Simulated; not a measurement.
# H-SnSn-H chair monolayer in a perpendicular field

Wanted: the out-of-plane response of the H-SnSn-H chair monolayer. A positive field points along +c.

Calculated with an electronic-structure code; plane-wave DFT, PBE-D3(BJ), built-in PAW (set soft_1); PAW set soft_1.

Report form: the programs' logs are mostly left out.

## 1. The structure

The cell holds 4 atoms: 2 H and 2 Sn. Its edges and angles: a = 4.587 Å, b = 4.587 Å, c = 39.627 Å, α = 90.0°, β = 90.0°, γ = 120.0°. Vacuum lies along c.

## 2. Relaxing the slab

The starting cell is a guess, so the in-plane lattice and the atoms are relaxed first, with the slab cut off from its images along the normal.

The input, input.yaml:

```yaml
crystal:
  lattice:
    - [4.587, 0.0, 0.0]
    - [-2.2935, 3.9724585272, 0.0]
    - [0.0, 0.0, 39.6266666666]
  atoms:
    - { symbol: H, position: [0.6666666667, 0.3333333333, 0.4454071332] }
    - { symbol: Sn, position: [0.6666666667, 0.3333333333, 0.488307537] }
    - { symbol: Sn, position: [0.3333333333, 0.6666666667, 0.511692463] }
    - { symbol: H, position: [0.3333333333, 0.6666666667, 0.5545928668] }
  periodic: [true, true, false]
kpoints:
  mp_grid: { grid: [12, 12, 1] }
hamiltonian:
  xc: pbe
  dispersion: d3bj
  pseudopotentials: { kind: paw, paw: { folder: soft_1 } }
scf:
  occupations: { method: fermi_dirac, width: 0.05 }
  convergence: { dr2_threshold: 1.0e-09 }
relax:
  f_tol: 0.004
  max_steps: 90
  cell: {}
output:
  write_potential: true
  write_density: true
  volumetric_format: npy
```

Run with:

```console
> dft run input.yaml --threads 2 --pin off --max-ram 3072MiB --backend cpu --events-out ev --progress --plain --runs-dir out
```

It took 42 s on 2 threads of Intel Xeon Platinum 8375C at 2.90GHz (Ice Lake), shared host; peak memory 1.1 GiB.

Step by step:

```tsv
step	energy less that of the first step (eV)	largest force component (eV/Å)	volume (Å³)
1	0.0000	0.5742	722.06
2	0.0344	0.7414	737.63
3	-0.0287	0.1080	736.16
4	-0.0321	0.0764	742.76
5	-0.0336	0.0200	751.55
6	-0.0337	0.0078	751.65
7	-0.0337	0.0002	751.45
8*	-0.0347	0.0002	751.45
```

Relaxation steps marked * repeat the geometry before them on a plane-wave basis chosen anew for their cell, so energy and pressure can jump there. Relaxation step 2 was tried and not accepted.

Forces are held to the 12 operations that the run works with; a distortion that breaks them can't arise in this run.

```tsv
cell as run	before	after	change
a (Å)	4.587	4.679	+2.0 %
b (Å)	4.587	4.679	+2.0 %
```

The atoms that moved most (Å, along periodic axes as changes of fractional coordinates times the final cell, across vacuum about the mean position):

```tsv
atom	dx	dy	dz	length
Sn2	0.000	0.000	0.046	0.046
Sn3	0.000	0.000	-0.046	0.046
H1	0.000	0.000	0.011	0.011
H4	0.000	0.000	-0.011	0.011
```

Final coordinates:

```xyz
4
Lattice="4.6794 0.0000 0.0000 -2.3397 4.0525 0.0000 0.0000 0.0000 39.6267" Properties=species:S:1:pos:R:3
H     2.3397    1.3508   17.6609
Sn    2.3397    1.3508   19.3964
Sn    0.0000    2.7017   20.2303
H     0.0000    2.7017   21.9658
```

The lattice constant a goes from 4.587 to 4.679 Å.

## 3. Single point, field 0

A sawtooth potential applies the field, turning back in the middle of the vacuum. With the dipole correction the typed value is the field outside the slab. The induced dipole is small, so the SCF threshold is tight.

The cell differs from the one that the last finished run ended in (c 39.627 → 22.305 Å).

The input, input.yaml:

```yaml
crystal:
  lattice:
    - [4.6794007422, 0.0, 0.0]
    - [-2.3397003711, 4.0524799172, 0.0]
    - [0.0, 0.0, 22.3049229905]
  atoms:
    - { symbol: H, position: [0.6666666667, 0.3333333333, 0.4034983669] }
    - { symbol: Sn, position: [0.6666666667, 0.3333333333, 0.4813078808] }
    - { symbol: Sn, position: [0.3333333333, 0.6666666667, 0.5186921192] }
    - { symbol: H, position: [0.3333333333, 0.6666666667, 0.5965016331] }
kpoints:
  mp_grid: { grid: [12, 12, 1] }
  band_path:
    path: [[0, 0, 0], [0.5, 0, 0], [0.33333333, 0.33333333, 0], [0, 0, 0]]
    npoints: 16
hamiltonian:
  xc: pbe
  dispersion: d3bj
  pseudopotentials: { kind: paw, paw: { folder: soft_1 } }
scf:
  occupations: { method: fermi_dirac, width: 0.02585 }
  convergence: { dr2_threshold: 1.0e-10 }
efield:
  axis: 3
  dipole_correction: true
  ramp_position: 0.97
  ramp_width: 0.06
  amplitude: 0
output:
  dos: { projected: true, e_range: [-6, 5] }
  write_potential: true
  write_density: true
  volumetric_format: npy
  elf: true
```

Run time: 11 s. Hardware: 2 threads; peak memory 0.82 GiB; 21 s of CPU time.

This step gave:

* dipole along the normal: -8.46e-7 e·Å
* gap along the path: 0.5187 eV
* smallest direct gap along the path: 0.5187 eV
* ionisation energy, upper face: 4.958 eV
* electron affinity, upper face: 4.440 eV
* gap, the smaller of path and mesh: 0.5187 eV

Running mean over a fixed 2.5 Å (it still follows the layers) of the planar mean; the ramp of the sawtooth is left out. The electron's electrostatic potential energy less the Fermi level by z:

```tsv
z (Å)	electron's electrostatic potential energy less the Fermi level (eV)
3	4.69
4	4.69
5	4.69
6	4.69
7	4.66
8	4.21
9	2.70
10	-1.08
11	-3.82
12	-2.20
13	1.76
14	4.00
15	4.61
16	4.69
17	4.69
18	4.69
19	4.69
```

The density of states has structure finer than the step of the table below, so its rows give means over 0.2 eV, whole bins alone (the curve runs from -6 to 2.24 eV). Peaks (eV: height): -5.61: 3.18, -3.24: 4.63, -3.02: 8.38, -2.72: 10.1, -2.50: 6.16, 1.61: 2.15.

The density of states by energy, zero at the Fermi level of the run, which the smearing sets inside the gap; means over each step:

energy (eV), density of states (states/eV a cell) and a bar:
```
     -5.8        1.3 #######
     -5.6        1.1 ######
     -5.4        0.0 
     -5.2        0.0 
     -5.0        0.0 
     -4.8        0.0 
     -4.6        0.0 
     -4.4        0.0 
     -4.2        0.0 
     -4.0        0.0 
     -3.8        0.0 
     -3.6        0.0 
     -3.4        0.0 
     -3.2        3.0 ################
     -3.0        3.7 ####################
     -2.8        5.5 #############################
     -2.6        5.6 ##############################
     -2.4        2.4 #############
     -2.2        1.2 ######
     -2.0        1.2 #######
     -1.8        1.3 #######
     -1.6        1.8 ##########
     -1.4        1.5 ########
     -1.2        1.0 #####
     -1.0        0.8 ####
     -0.8        0.6 ###
     -0.6        0.6 ###
     -0.4        0.4 ##
     -0.2        0.0 
      0.0        0.0 
      0.2        0.0 
      0.4        0.0 
      0.6        0.1 
      0.8        0.1 
      1.0        0.1 #
      1.2        0.2 #
      1.4        0.8 ####
      1.6        1.9 ##########
      1.8        1.6 #########
      2.0        0.9 #####
```

Projected DOS per atom over height of the atomic layer and energy from the Fermi level. Layers: H Sn Sn H from below.

Values in states/eV, 22 rows by 4 columns, each cell a mean:
```
0.01 0.41 0.41 0.01
0.01 0.84 0.84 0.01
0.00 0.28 0.28 0.00
0.00 0.06 0.06 0.00
0.00 0.02 0.02 0.00
0.00 0.00 0.00 0.00
0.00 0.03 0.03 0.00
0.00 0.26 0.26 0.00
0.00 0.37 0.37 0.00
0.00 0.62 0.62 0.00
0.01 0.77 0.77 0.01
0.03 0.58 0.58 0.03
0.51 0.92 0.92 0.51
0.95 1.48 1.48 0.95
0.37 0.97 0.97 0.37
0.00 0.00 0.00 0.00
0.00 0.00 0.00 0.00
0.00 0.00 0.00 0.00
0.00 0.00 0.00 0.00
0.00 0.00 0.00 0.00
0.04 0.06 0.06 0.04
0.23 0.42 0.42 0.23
```
Columns: height of the atomic layer (Å) from 9 to 13.3 (not evenly spaced); rows upwards: energy from the Fermi level (eV) from -5.96 to 2.23.

The electronic bands at the labelled points (eV, zero at the Fermi level of the run, which the smearing sets inside the gap):

```tsv
point	band 12	band 13	band 14	band 15	band 16	band 17	band 18	band 19
Γ	-5.60	-2.46	-0.27	-0.27	0.25	3.18	3.18	3.26
halfway	-5.88	-2.68	-2.51	-0.99	1.58	3.41	3.75	4.54
M	-6.87	-3.26	-2.72	-1.49	1.35	3.20	3.80	5.32
halfway	-7.00	-3.16	-2.77	-2.18	2.58	3.33	3.93	4.39
K	-7.48	-2.90	-2.90	-2.74	3.59	3.59	3.72	5.15
halfway	-6.01	-2.75	-2.62	-1.49	2.58	3.10	3.50	4.52
Γ	-5.60	-2.46	-0.27	-0.27	0.25	3.18	3.18	3.26
```

ELF in the ca plane at fractional y = 0.333, with atoms of H and Sn within 0.2 Å of it. It is the smooth field of the valence electrons, not physical close to the nuclei.

Ten even steps from '0' (0.00 × 1e-1) to '9' (9.99 × 1e-1), each cell a mean:
```
00000000000000024666432344554200000000000000
00000000000001378999863222344200000000000000
00000000000003689999983100234310000000000000
00000000000014799999983000034310000000000000
00000000000003799999983100134310000000000000
00000000000002589999973211234210000000000000
00000000000000247898743333454200000000000000
00000000000000001333212345654210111000000000
00000000000000000000001245543212343210000000
00000000000000000000000234433223565420000000
00000000000000000000001244433223455310000000
00000000000000000010001345553211222100000000
```
Columns run along c (16.0 Å, from fractional 0.08 to 0.80 of the cell), rows up along a (4.7 Å). Atoms in or near the plane, at fractional coordinates: H at (0.40, 0.67), Sn at (0.48, 0.67).

Electrostatic potential energy in the ca plane at fractional y = 0.333, with atoms of H and Sn within 0.2 Å of it. With pseudopotentials it is smooth inside the atoms' cores, unlike the true potential.

Values in eV, 7 rows by 16 columns, each cell a mean:
```
  2   2   2   2   2   2   2   1  -7  -9  -1   1   2   2   2   2
  2   2   2   2   2   2   0  -8 -16 -16  -3   1   2   2   2   2
  2   2   2   2   2   2  -1 -15 -14 -12  -5   1   2   2   2   2
  2   2   2   2   2   2   2  -1 -13 -15  -1   1   2   2   2   2
  2   2   2   2   2   2   2   1  -1  -3  -1   1   2   2   2   2
  2   2   2   2   2   2   2   2   0  -3  -2   1   2   2   2   2
  2   2   2   2   2   2   2   1   0  -2  -1   1   2   2   2   2
```
Columns run along c (16.0 Å, from fractional 0.08 to 0.80 of the cell; values clipped at the 3rd and 97th percentile), rows up along a (4.7 Å). Atoms in or near the plane, at fractional coordinates: H at (0.40, 0.67), Sn at (0.48, 0.67).

Valence density in the ca plane at fractional y = 0.333, with atoms of H and Sn within 0.2 Å of it. It is the smooth field of the valence electrons, not physical close to the nuclei.

Values in units of 1e0 e/Å³, 7 rows by 16 columns, each cell a mean:
```
0.0 0.0 0.0 0.0 0.0 0.0 0.0 0.1 0.3 0.4 0.1 0.0 0.0 0.0 0.0 0.0
0.0 0.0 0.0 0.0 0.0 0.0 0.1 0.5 2.6 3.6 0.1 0.0 0.0 0.0 0.0 0.0
0.0 0.0 0.0 0.0 0.0 0.0 0.1 0.9 4.0 5.6 0.2 0.0 0.0 0.0 0.0 0.0
0.0 0.0 0.0 0.0 0.0 0.0 0.0 0.2 0.6 0.9 0.1 0.0 0.0 0.0 0.0 0.0
0.0 0.0 0.0 0.0 0.0 0.0 0.0 0.0 0.1 0.2 0.1 0.0 0.0 0.0 0.0 0.0
0.0 0.0 0.0 0.0 0.0 0.0 0.0 0.0 0.0 0.1 0.1 0.0 0.0 0.0 0.0 0.0
0.0 0.0 0.0 0.0 0.0 0.0 0.0 0.0 0.1 0.2 0.1 0.0 0.0 0.0 0.0 0.0
```
Columns run along c (16.0 Å, from fractional 0.08 to 0.80 of the cell), rows up along a (4.7 Å). Atoms in or near the plane, at fractional coordinates: H at (0.40, 0.67), Sn at (0.48, 0.67).

The gap is 0.52 eV, with the valence edge 4.96 eV and the conduction edge 4.44 eV under the upper vacuum level.

## 4. Single point, field 0.1 V/Å

input.yaml, as its differences from that of step 3:

```diff
@@ -25,7 +25,6 @@
   dipole_correction: true
-  ramp_position: 0.97
-  ramp_width: 0.06
-  amplitude: 0
+  ramp_position: 0.9328
+  ramp_width: 0.1345
+  amplitude: 0.1
 output:
-  dos: { projected: true, e_range: [-6, 5] }
   write_potential: true
@@ -33,2 +32 @@
   volumetric_format: npy
-  elf: true
```

The job ended after 11 s (2 threads; peak memory 0.73 GiB; 22 s of CPU time).

The dipole is 0.0425 e·Å, and the gap 0.519 eV.

## 5. Single point, field -0.1 V/Å

input.yaml, as its differences from that of step 4:

```diff
@@ -27,3 +27,3 @@
   ramp_width: 0.1345
-  amplitude: 0.1
+  amplitude: -0.1
 output:
```

Wall time 11 s (2 threads); peak memory 0.74 GiB.

The dipole is -0.0425 e·Å, and the gap 0.519 eV.

## 6. Response, atoms held

This step: plane-wave DFT, PBE-D3(BJ), built-in PAW (set soft_1); response to a field along the normal, atoms held; PAW set soft_1.

The dipoles give the slope, and the difference of two potentials shows where the field is screened.

This step gave:

| Property | Result |
| --- | --- |
| equivalent conductor thickness p/(ε₀AE) | 4.055 Å |
| distance between the outer atoms | 4.305 Å |

Table of dipole of the cell by applied field:

```tsv
applied field (V/Å)	dipole of the cell (e·Å)
-0.1000	-0.0425
0.0000	-8.5e-7
0.1000	0.0425
```

Local field over the applied field, running mean. From the potentials at -0.1 and 0.1 V/Å; running mean over 2.5 Å. The local field over applied field by z:

z (Å), local field over applied field and a bar from the least value:
```
      4.5      1.000 ##############################
      5.0      1.000 ##############################
      5.5      0.999 ##############################
      6.0      0.996 ##############################
      6.5      0.987 ##############################
      7.0      0.964 #############################
      7.5      0.908 ###########################
      8.0      0.806 #######################
      8.5      0.678 ###################
      9.0      0.541 ##############
      9.5      0.387 #########
     10.0      0.242 ####
     10.5      0.148 #
     11.0      0.116 
     11.5      0.123 
     12.0      0.177 ##
     12.5      0.294 ######
     13.0      0.449 ###########
     13.5      0.596 ################
     14.0      0.729 #####################
     14.5      0.851 #########################
     15.0      0.935 ############################
     15.5      0.976 #############################
     16.0      0.992 ##############################
     16.5      0.997 ##############################
     17.0      0.999 ##############################
     17.5      1.000 ##############################
     18.0      1.000 ##############################
```

Electrons, planar mean, per unit field. Table of induced electron density by z:

```tsv
z (Å)	induced electron density (e/Å³ per V/Å)
4.5	4.2e-7
5.0	1.4e-6
5.5	4.8e-6
6.0	1.7e-5
6.5	5.4e-5
7.0	1.7e-4
7.5	4.8e-4
8.0	0.00121
8.5	0.00242
9.0	0.00253
9.5	6.3e-4
10.0	0.00115
10.5	0.00220
11.0	4.4e-4
11.5	-0.00121
12.0	-0.00219
12.5	-5.5e-4
13.0	-0.00125
13.5	-0.00285
14.0	-0.00193
14.5	-8.6e-4
15.0	-3.2e-4
15.5	-1.1e-4
16.0	-3.4e-5
16.5	-1.0e-5
17.0	-3.0e-6
17.5	-8.8e-7
18.0	-2.1e-7
```

The smaller of the gaps on the path and on the k-mesh, counted as 0 under 0.03 eV. The gap stays at 0.519 eV for applied field from -0.1 to 0.1 V/Å.

By hand: between -0.1 and 0.1 V/Å the dipole changes by 0.08498 e·Å, a slope of 0.4249 e·Å²/V. A perfect conductor of thickness t has p = ε₀AEt, so t = 180.95 × 0.4249 / 18.963 = 4.05 Å (e/ε₀ = 180.95 V·Å, A in Å²).

The induced dipole is that of a conductor 4.05 Å thick.

## 7. Results

| Item | Value |
| --- | --- |
| gap without field | 0.519 eV |
| ionisation energy, upper face | 4.96 eV |
| electron affinity, upper face | 4.44 eV |
| equivalent conductor thickness, atoms held | 4.05 Å |

**Reading.** The induced dipole equals that of a perfect conductor 4.05 Å thick, while the outer atoms lie 4.30 Å apart; an out-of-plane ε follows only once a thickness t is chosen, by 1 − 1/ε = 4.05 Å / t. The gap stays within 0.01 eV of 0.52 eV over the fields run, up to 0.1 V/Å in size. Semilocal functionals give gaps that are too small, and excitons are not included. Spin-orbit coupling is left out, which matters for the bands of elements this heavy.

[Logs are printed without paths, hosts, clocks, repeated set-up lines and the standing remarks that a program may print on its own settings, such as how far it seeks lower states.]

[Hosts, paths, dates, database ids (printed as entryN), source tags and the programs' standing remarks are cut or masked in the printed files.]

[Maps of the electrostatic potential energy from the program leave out the sawtooth potential of an applied field or a dipole correction, so their vacuum need not be flat; planar profiles and work functions include it.]

[The density of states shown here was stored with 400 of the rows of the run's finer table, so its peaks can read low, often by over a quarter, or be missed, and its means over a window can be off by a tenth or more.]
